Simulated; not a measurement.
What a tighter setting buys: basis.ecutwfc, Hf3Si (Fm-3m, 4 atoms in the cell)

```
Hf3Si
1.0
    0.00000     3.78900     3.78900
    3.78900     0.00000     3.78900
    3.78900     3.78900     0.00000
Si Hf
1 3
Direct
  0.00000   0.00000   0.00000
  0.50000   0.50000   0.50000
  0.25000   0.25000   0.25000
  0.75000   0.75000   0.75000
```

Level of theory: LDA (PW92) (plane waves, PAW).

Base settings: basis.ecutwfc = 30.9 Ry; kpoints.mp_grid.grid = 8 8 8; hamiltonian.xc = lda; hamiltonian.pseudopotentials = {kind: paw} (the program's default PAW files); scf.occupations.method = cold; scf.occupations.width = 0.0073 Ry.

Misses are taken against the tightest run, 61.7 Ry, which need not be fully converged itself. The energy is the free energy per atom.

The count of work is k-points × plane waves × bands × iterations; it is no time, and leaves out set-up, grids and terms that scale otherwise. 

The program's pressure holds its estimate of the finite-basis (Pulay) stress, which hides part of the cutoff error; the uncorrected pressure shows it.

The starting cell was generated: these elements placed on a structure prototype, without a prior relaxation; it need not be a known phase or ordering of this composition. Its lattice was rescaled by a random factor within 2.5 % of one. In the base run, with a pressure of about -24 GPa the cell is away from its equilibrium volume at this level. The program's pressure includes its estimate of the finite-basis (Pulay) stress.

The runs (basis.ecutwfc): 12.5 Ry | 15.4 Ry | 18.4 Ry | 21.7 Ry | 24.6 Ry | 27.9 Ry | 30.9 Ry | 35.6 Ry | 40.1 Ry | 46.3 Ry | 54 Ry | 61.7 Ry.

Problem. Which is the coarsest setting among those run that, with all tighter ones, holds the energy within 5 meV/atom of the reference, and what does it save?

Solution. 27.9 Ry, off by 1.7 meV/atom; it needs 0.31 of the reference's count of work.

Problem. What does the step from 15.4 Ry to 46.3 Ry buy?

Solution. It takes the miss in the energy from 3200 to 0.12 meV/atom, for 5.3 times the count of work.

| basis.ecutwfc | energy less reference (meV/atom) | pressure less reference (GPa) | uncorrected pressure less reference (GPa) | count of work / reference |
|---|---|---|---|---|
| 12.5 Ry | 12283.68 | 4.29 | -292.87 | 0.090 |
| 15.4 Ry | 3196.64 | -2.41 | -89.13 | 0.12 |
| 18.4 Ry | 742.40 | -0.30 | -28.88 | 0.14 |
| 21.7 Ry | 95.43 | 0.05 | -5.83 | 0.21 |
| 24.6 Ry | 10.14 | 0.01 | -0.75 | 0.21 |
| 27.9 Ry | 1.65 | 0.01 | -0.04 | 0.31 |
| 30.9 Ry | 0.93 | 0.00 | -0.02 | 0.35 |
| 35.6 Ry | 0.39 | 0.00 | -0.01 | 0.45 |
| 40.1 Ry | 0.23 | 0.00 | 0.00 | 0.53 |
| 46.3 Ry | 0.12 | 0.00 | 0.00 | 0.64 |
| 54 Ry | 0.06 | 0.00 | 0.00 | 0.83 |
| 61.7 Ry | 0.00 | 0.00 | 0.00 | 1.0 |

Keys are those of the program.
